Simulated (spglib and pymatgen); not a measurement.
# Co(BiO₃)₂ in P321

```cif
data_Bi6Co3O18
_chemical_formula_sum 'Co3 Bi6 O18'
_space_group_name_H-M_alt 'P321'
_space_group_IT_number 150
_space_group_name_Hall 'P 3 2"'
_cell_length_a 8.80988
_cell_length_b 8.80988
_cell_length_c 4.98388
_cell_angle_alpha 90.000
_cell_angle_beta 90.000
_cell_angle_gamma 120.000
loop_
_atom_site_label
_atom_site_type_symbol
_atom_site_symmetry_multiplicity
_atom_site_Wyckoff_symbol
_atom_site_fract_x
_atom_site_fract_y
_atom_site_fract_z
_atom_site_occupancy
Co1 Co 1 b 0.00000 0.00000 0.50000 1
Co2 Co 2 d 0.66667 0.33333 0.00022 1
Bi1 Bi 3 f 0.62308 0.62308 0.50000 1
Bi2 Bi 3 e 0.28980 0.28980 0.00000 1
O1 O 6 g 0.19931 0.08173 0.28400 1
O2 O 6 g 0.23197 0.46519 0.21919 1
O3 O 6 g 0.59975 0.13710 0.21703 1
```

Question: How many optical modes are there at Γ, of which symmetry, and which show in IR and Raman spectra?

Answer: Point group 32, 27 atoms in the primitive cell, 81 modes. Γ = 12A1 + 15A2 + 27E. Acoustic: A2 + E. IR active: 14A2 + 26E. Raman active: 12A1 + 26E. Silent: none. (Labels as in phonopy's character tables, standard setting.)

Structure: Materials Project mp-765403, relaxed with DFT. (spglib and pymatgen; tolerance 0.01 Å.)
